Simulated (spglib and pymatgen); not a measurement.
Total pair distribution g(r) of the ideal crystal, all pairs weighted alike, broadened by a Gaussian of σ = 0.08 Å:

```tsv
r (Å)	g(r)
2.6	0.00
2.7	0.17
2.8	1.49
2.9	3.06
3.0	2.29
3.1	2.16
3.2	1.20
3.3	0.18
3.4	0.01
3.5	0.00
3.6	0.00
3.7	0.07
3.8	0.42
3.9	1.13
4.0	2.12
4.1	2.84
4.2	2.47
4.3	1.59
4.4	2.07
4.5	1.83
4.6	1.13
4.7	0.89
4.8	0.59
4.9	0.35
5.0	0.38
5.1	0.75
5.2	0.86
5.3	0.88
5.4	0.97
5.5	0.53
5.6	0.65
5.7	0.99
5.8	1.00
5.9	0.76
6.0	1.02
```

### Question
Which structure gives this pair distribution?
(A) Te2I, Pnma (No. 62), a = 16.2411 Å, b = 4.1542 Å, c = 14.0507 Å, α = β = γ = 90.00°
(B) TeI7, P4/nmm, origin choice 1 (No. 129), a = b = 12.7380 Å, c = 5.9473 Å, α = β = γ = 90.00°
(C) CdTe, Cmc2₁ (No. 36), a = 4.7211 Å, b = 8.0723 Å, c = 7.6369 Å, α = β = γ = 90.00°
(D) TePb, Pnma (No. 62), a = 13.9341 Å, b = 4.6567 Å, c = 4.5875 Å, α = β = γ = 90.00°

### Answer
A, Te2I, Pnma (No. 62), a = 16.2411 Å, b = 4.1542 Å, c = 14.0507 Å, α = β = γ = 90.00°

Other candidates: TePb, DFT-relaxed, Materials Project mp-1079574; CdTe, DFT-relaxed, Materials Project mp-685146; TeI7, DFT-relaxed, Materials Project mp-725294.

Coordinates from mp-27655 of the Materials Project (computed, not measured). Analysis: spglib and pymatgen, 0.01 Å.
